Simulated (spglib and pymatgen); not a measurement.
```cif
data_Au8V4
_chemical_formula_sum 'V4 Au8'
_space_group_name_H-M_alt 'Cmcm'
_space_group_IT_number 63
_space_group_name_Hall '-C 2c 2'
_cell_length_a 8.71240
_cell_length_b 4.83671
_cell_length_c 4.81208
_cell_angle_alpha 90.000
_cell_angle_beta 90.000
_cell_angle_gamma 90.000
loop_
_atom_site_label
_atom_site_type_symbol
_atom_site_symmetry_multiplicity
_atom_site_Wyckoff_symbol
_atom_site_fract_x
_atom_site_fract_y
_atom_site_fract_z
_atom_site_occupancy
V1 V 4 c 0.00000 0.21834 0.25000 1
Au1 Au 8 g 0.33857 0.22112 0.25000 1
```

### Question
Which lines does a powder of this crystal give with Co Kα radiation (λ = 1.79026 Å)?

### Answer
Simulated powder pattern, Co Kα, λ = 1.79026 Å (kinematic, ideal powder, no thermal factors, no anomalous dispersion; the 30 strongest lines at most, above 1 %, up to 2θ = 90°):

```
2θ (°)  I/Imax (%)    hkl
------  ----------  -----
23.72           12  (200)
24.44          1.1  (110)
32.73           35  (111)
42.14          2.4  (310)
43.45           30  (020)
43.68           33  (002)
47.76          100  (311)
48.53          4.6  (400)
48.94          6.3  (021)
50.09          3.2  (220)
50.30          3.6  (202)
62.31          1.6  (312)
63.31           20  (022)
67.16          3.3  (420)
67.33          3.8  (402)
68.61          2.8  (222)
70.46          1.5  (511)
72.95          3.2  (131)
73.29          4.1  (113)
76.12          6.7  (600)
78.84          3.5  (330)
82.86           16  (331)
83.19           22  (313)
83.60          4.0  (422)
84.08          1.4  (023)
```

Structure: Materials Project mp-30423, relaxed with DFT. By spglib and pymatgen, symprec 0.01 Å.
